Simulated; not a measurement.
We look at the formation energy of MgS (wurtzite, P6₃mc) from the elements. Reaction: S (Fddd) + Mg (hcp) → MgS (wurtzite). A negative value means that the right-hand side lies lower. The value is per atom of the solid.

MgS (wurtzite, P6₃mc), 4 atoms in the cell, strained: lattice held at the given values; this is a cell whose start was taken from, or built on, an entry of a structure database, and that this text hasn't matched to a measured one, k-point mesh 9×9×5 on the run's own vectors.
```yaml
crystal:
  lattice:
    - [4.03462, 0.00000, 0.00000]
    - [-2.01731, 3.49408, 0.00000]
    - [0.00000, 0.00000, 6.43229]
  atoms:
    - { symbol: Mg, position: [0.66667, 0.33333, 0.49652] }
    - { symbol: Mg, position: [0.33333, 0.66667, 0.99652] }
    - { symbol: S, position: [0.33333, 0.66667, 0.37847] }
    - { symbol: S, position: [0.66667, 0.33333, 0.87847] }
```

S (Fddd), 32 atoms in the cell, k-point mesh 4×4×4 on the run's own vectors. Conventional cell: a = 10.3211 Å, b = 12.6924 Å, c = 24.3750 Å, α = β = γ = 90.00°.

Mg (hcp, P6₃/mmc), 2 atoms in the cell, k-point mesh 24×24×12 on the run's own vectors. Conventional cell: a = b = 3.1370 Å, c = 5.1011 Å, α = β = 90.00°, γ = 120.00°.

Computed with an electronic-structure code (plane waves, PAW), the program's default PAW set, cutoff 420 eV, 500 eV for r2SCAN. The structures are at rest with PBE+D3(BJ), within the held lattices; other levels are single points on them. HSE06 runs on coarser k-point meshes, mended by the PBE difference between the two meshes. Some cells are metallic or hold partly filled levels, where a hybrid on a coarse mesh is less sure. Neutral cells; Fermi-Dirac smearing of at most 0.10 eV in the solids, energies taken to zero width. The lattices are those relaxed with PBE+D3(BJ) or held as stated, so at other levels the solids can be strained, which adds to the spread. Larger cells are relaxed from a start prepared with the learned potential CHGNet, on a coarser mesh till forces fall under 0.03 eV/Å, which some starts already meet. A dispersion term (D3(BJ), or D4 for r2SCAN) was computed beside these levels and is taken off wherever the name lacks it. The PAW files were made for PBE and serve at the other functionals too. Space groups of crystals are read within 0.01 Å. No zero-point or thermal terms. Cells are local rest points, mostly with their start's symmetry.

**Question.** What is the computed value (r2SCAN+D4)?

**Answer.** -1.68 eV/atom, for S (Fddd) + Mg (hcp) → MgS (wurtzite).

**Question.** How does the value move with the functional?

**Answer.** 
```json
[
 {"Method": "PBE", "value (eV/atom)": "-1.46", "less r2SCAN+D4": "0.22"},
 {"Method": "PBE+D3(BJ)", "value (eV/atom)": "-1.46", "less r2SCAN+D4": "0.22"},
 {"Method": "HSE06", "value (eV/atom)": "-1.60", "less r2SCAN+D4": "0.08"}
]
```

The levels shown span 0.22 eV/atom, from r2SCAN+D4 (-1.68) to PBE (-1.46).

The program is a quantum-chemistry and plane-wave code.
